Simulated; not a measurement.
Unnamed-code run on CdS (F-43m, 2 atoms in the cell): self-consistent single point

Level of theory: PBE, PAW files (plane waves; the unnamed code).

The input file:

Input for the unnamed code:
```yaml
# CdS
crystal:
  lattice:
    - [0.00000000, 3.00181400, 3.00181400]
    - [3.00181400, 0.00000000, 3.00181400]
    - [3.00181400, 3.00181400, 0.00000000]
  atoms:
    - { symbol: Cd, position: [0.00000000, 0.00000000, 0.00000000] }
    - { symbol: S, position: [0.25000000, 0.25000000, 0.25000000] }
basis:
  ecutwfc: 420.0
kpoints:
  mp_grid:
    grid: [5, 5, 5]
hamiltonian:
  xc: pbe
  pseudopotentials:
    paw: { folder: ./paw }
    kind: paw
scf:
  occupations:
    method: gaussian
    width: 0.05
output:
  forces: true
  eigenvalues: true
  stress: true
```

The program printed (abridged):

```
WARN dft: RAYON_NUM_THREADS=1 ignored (pool sized by the plan → 1); use --threads N
Pseudopotentials: kind: paw
Pseudopotential: Cd, paw, valence charge 20
Pseudopotential: S, paw, valence charge 6
Crystal: 2 atoms, lattice volume = 54.098 Å³
Basis set: ecut = 420 eV, 1067 PW (Γ), exchange–correlation on 60×60×60 points (8 copies of the dense FFT grid, shifted against one another)
Bands: 17, of which v1, the nominal top of the filled ones, is band 13 counted from 1 (12 counted from 0)
Symmetry: 24 space group operations
Space group: F-43m (ITA 216), of the structure as read, at distance tolerance 3.8e-5 Å
k-points: 10 of 125 (time reversal used)
Initial density: superposition of atomic densities (chi_scale 0.1, normalization cell, long waves kept (reshape's long-wave potential 0.00 eV rms))
Initial wavefunctions: pseudopotential atomic-orbital guess
Eigensolver: davidson
Functional: x = pbe(κ = 0.804, μ = 0.2195149727645171), c = pbe(β = 0.06672455060314922)
SCF iter   1: F=—  HF=-9157.953205 eV  |F-HF|=—  |Δ(HF+E_count)|=         —  Δρ=2.79e-2  dr2=3.57e-1  ethr=3.10e-3  ⟨swp⟩=5.4  Hψ=922  notcnv=0
all-band conjugate gradients solve this SCF's bands
preconditioner: auto → none
SCF iter   2: F=—  HF=-9157.877715 eV  |F-HF|=—  |Δ(HF+E_count)|=   7.55e-2  Δρ=1.15e-2  dr2=3.59e-2  ethr=1.37e-3  ⟨swp⟩=2.1  Hψ=371  notcnv=0
SCF iter   3: F=—  HF=-9157.879072 eV  |F-HF|=—  |Δ(HF+E_count)|=   1.36e-3  Δρ=4.93e-3  dr2=6.86e-3  ethr=1.38e-4  ⟨swp⟩=3.0  Hψ=300  notcnv=0
SCF iter   4: F=—  HF=-9157.880325 eV  |F-HF|=—  |Δ(HF+E_count)|=   1.25e-3  Δρ=5.39e-4  dr2=1.80e-4  ethr=2.64e-5  ⟨swp⟩=2.6  Hψ=270  notcnv=0
SCF iter   5: F=—  HF=-9157.880266 eV  |F-HF|=—  |Δ(HF+E_count)|=   5.89e-5  Δρ=1.91e-4  dr2=8.05e-6  ethr=6.94e-7  ⟨swp⟩=2.0  Hψ=250  notcnv=0
SCF iter   6: F=—  HF=-9157.880307 eV  |F-HF|=—  |Δ(HF+E_count)|=   4.05e-5  Δρ=2.54e-5  dr2=2.18e-7  ethr=3.10e-8  ⟨swp⟩=2.1  Hψ=261  notcnv=0
SCF iter   7: F=-9157.880307 eV  HF=-9157.880307 eV  |F-HF|=8.92e-9  |Δ(HF+E_count)|=   2.79e-7  Δρ=4.42e-6  dr2=7.35e-9  ethr=3.85e-10  ⟨swp⟩=6.3  Hψ=792  notcnv=0
SCF 1 converged in 7 iterations: F = -9157.880307 eV  dr2 = 7.35e-9
SCF converged after 7 iterations
Free energy (F): -9157.880307 eV
Harris-Foulkes:  -9157.880307 eV  (|F-HF|=8.92e-9)
Internal energy: -9157.880307 eV  (E = F + TS)
E sigma→0 (E₀):  -9157.880307 eV
Fermi energy:    6.232607 eV
--- Per-component energies (eV) ---
  E_band       = -531.641420
  E_kinetic    = 544.395307
  E_local      = -4166.487433  (includes V_loc(G=0)·N_el)
  E_nonlocal   = 154.650999
  E_hartree    = 1890.262250
  E_xc         = -244.751387
  E_vxc        = -277.761765  (∫ρ·V_xc dr)
  E_paw        = -4707.846869  (= ΣΔE_a)
  E_vpaw       = -566.961793  (= ΣTr[D̂ρ^β])
  E_aug_tail   = 0.000352  (compensation charges beyond the density's cutoff)
  E_ewald      = -2628.103526
  E_smearing   = -0.000000  (= −TS)
  E_closure    = 0.000000  (closes the sum)
  Σ components = -9157.880307   (vs F -9157.880307, Δ=0.00e0)
--- Forces (eV/Å), atoms counted from 1 ---
  atom   1  Cd     0.00000000    -0.00000000    -0.00000000
  atom   2  S     -0.00000000     0.00000000     0.00000000
  max |Σ_I F_I| component: 4.63e-17 eV/Å
--- Stress (GPa, compression-positive) ---
       -1.855645      -0.000000       0.000000
        0.000000      -1.855645       0.000000
        0.000000       0.000000      -1.855645
  P = ⅓ Tr σ = -1.8556 GPa (-18.556 kbar)
  The stress holds the Pulay correction. Without it, at fixed plane waves, as pw.x and ABINIT print it: P = -1.8814 GPa
--- Band table (eV; the first three rows and the last of 10) ---
  k-point 0: bands = ["-95.4243", "-56.4893", "-56.4893", "-56.4893", "-6.1186", "-1.7053", "-1.7053", "-1.7053", "-1.3345", "-1.3345", "5.7561", "5.7561", "5.7561", "6.7063", "12.2799", "12.2799", "12.2799"]
  k-point 1: bands = ["-95.4243", "-56.4894", "-56.4893", "-56.4893", "-5.9974", "-1.6650", "-1.6650", "-1.5708", "-1.3338", "-1.3338", "3.9853", "5.5204", "5.5204", "8.0791", "11.8674", "12.6437", "12.6437"]
  k-point 2: bands = ["-95.4243", "-56.4896", "-56.4894", "-56.4894", "-5.8012", "-1.6161", "-1.6161", "-1.3122", "-1.3122", "-1.1497", "2.1744", "5.1762", "5.1762", "8.6113", "12.6557", "12.7590", "12.7590"]
  k-point 9: bands = ["-95.4243", "-56.4896", "-56.4895", "-56.4894", "-5.6877", "-1.5331", "-1.5212", "-1.3827", "-1.3096", "-0.9180", "2.3093", "3.7872", "4.3330", "10.4906", "11.0666", "12.5751", "14.6135"]
```

The run converged in 7 iterations.

The starting cell comes from a database of computed structures (which also holds hypothetical and non-ambient phases and stackings), without a prior relaxation at this level. Its lattice was rescaled by a random factor within 2.5 % of one. The unnamed code's pressure includes its estimate of the finite-basis (Pulay) stress.
